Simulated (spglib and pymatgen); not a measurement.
Space group C2/c (No. 15); a = 25.843 Å, b = 7.922 Å, c = 12.823 Å, α = 90.00°, β = 99.59°, γ = 90.00°

| atom | site | symmetry | x | y | z |
|---|---|---|---|---|---|
| Rb | 8f | 1 | 0.0499 | 0.2527 | 0.4338 |
| Rb | 8f | 1 | 0.3373 | 0.3128 | 0.1953 |
| Rb | 8f | 1 | 0.1540 | 0.3165 | 0.1469 |
| Y | 4e | 2 | 0.0000 | 0.2072 | 0.7500 |
| Y | 4d | -1 | 0.2500 | 0.2500 | 0.5000 |
| Cl | 8f | 1 | 0.3305 | 0.0537 | 0.5780 |
| Cl | 8f | 1 | 0.0604 | 0.5655 | 0.1797 |
| Cl | 8f | 1 | 0.1789 | 0.0295 | 0.5341 |
| Cl | 8f | 1 | 0.2506 | 0.1129 | 0.3112 |
| Cl | 8f | 1 | 0.0613 | 0.0413 | 0.2040 |
| Cl | 8f | 1 | 0.4434 | 0.2819 | 0.0610 |

### Question
Treat the ions as point charges Rb +1, Y +3, Cl -1: what are the Madelung potentials and the lattice sum per formula unit?

### Answer
Ewald energy -70.89 eV per Rb3YCl6 (-6840 kJ/mol). Potentials: Rb (8f at 0.050, 0.253, 0.434) -7.71 V, Rb (8f at 0.337, 0.313, 0.195) -7.76 V, Rb (8f at 0.154, 0.317, 0.147) -8.53 V, Y (4e) -21.70 V, Y (4d) -21.79 V, Cl (8f at 0.331, 0.054, 0.578) 8.74 V, Cl (8f at 0.060, 0.566, 0.180) 8.79 V, Cl (8f at 0.179, 0.030, 0.534) 8.67 V, Cl (8f at 0.251, 0.113, 0.311) 9.24 V, Cl (8f at 0.061, 0.041, 0.204) 8.74 V, Cl (8f at 0.443, 0.282, 0.061) 8.38 V (zero of potential: the cell average). This is the point-charge term alone, without repulsion, polarisation or covalency.

Structure: Materials Project mp-574571, relaxed with DFT. By spglib and pymatgen, symprec 0.01 Å.
